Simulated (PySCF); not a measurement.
Gas-phase reaction: 2 SiHF2 + SiF2 = 2 SiHF + SiF4

Computed with PySCF (xtb for GFN2) and rigid-rotor harmonic-oscillator thermochemistry at 1 bar. † marks an energy on the PBE0/def2-TZVP geometry and frequencies; other levels use their own. MP2 freezes the core. Open shells (unrestricted): SiHF2 (multiplicity 2); the rest are closed-shell singlets. GFN2 has no spin-polarisation term. SiHF2, SiHF: computed as isolated molecules; such fragments, hydroxides, amides, oligomers or adducts are transient or little studied in the gas. MP2 isn't extrapolated to the basis-set limit.

```json
[
 {"level": "GFN2-xTB", "ΔH°(298 K), kJ": "___"},
 {"level": "MP2/def2-SVP†", "ΔH°(298 K), kJ": "-98"},
 {"level": "PBE/def2-TZVP†", "ΔH°(298 K), kJ": "-67"},
 {"level": "PBE0/def2-SVP†", "ΔH°(298 K), kJ": "-81"},
 {"level": "PBE0/def2-TZVP", "ΔH°(298 K), kJ": "___"}
]
```

What belongs in the gaps?


- GFN2-xTB, ΔH°(298 K), kJ: -131
- PBE0/def2-TZVP, ΔH°(298 K), kJ: -76
